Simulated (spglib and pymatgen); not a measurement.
Space group Cmcm (No. 63); a = 4.1760 Å, b = 10.3851 Å, c = 19.8288 Å, α = β = γ = 90.00°

```tsv
atom	site	symmetry	x	y	z
Ca	4c	m2m	0.0000	0.7314	0.2500
Ca	8f	m..	0.0000	0.4431	0.1502
Ca	4a	2/m..	0.0000	0.0000	0.0000
Ni	8f	m..	0.0000	0.2725	0.0337
Ni	8f	m..	0.0000	0.1557	0.1434
Ge	4c	m2m	0.0000	0.0333	0.2500
Ge	8f	m..	0.0000	0.7166	0.0872
```

Task: Decompose the zone-centre vibrations into irreducible representations and say which are IR or Raman active.

Result: Point group mmm, 22 atoms in the primitive cell, 66 modes. Γ = 10Ag + 6B1g + 4B2g + 10B3g + 5Au + 12B1u + 12B2u + 7B3u. Acoustic: B1u + B2u + B3u. IR active: 11B1u + 11B2u + 6B3u. Raman active: 10Ag + 6B1g + 4B2g + 10B3g. Silent: 5Au. (Labels as in phonopy's character tables, standard setting.)

Structure: Materials Project mp-1192309, relaxed with DFT. (spglib and pymatgen; tolerance 0.01 Å.)
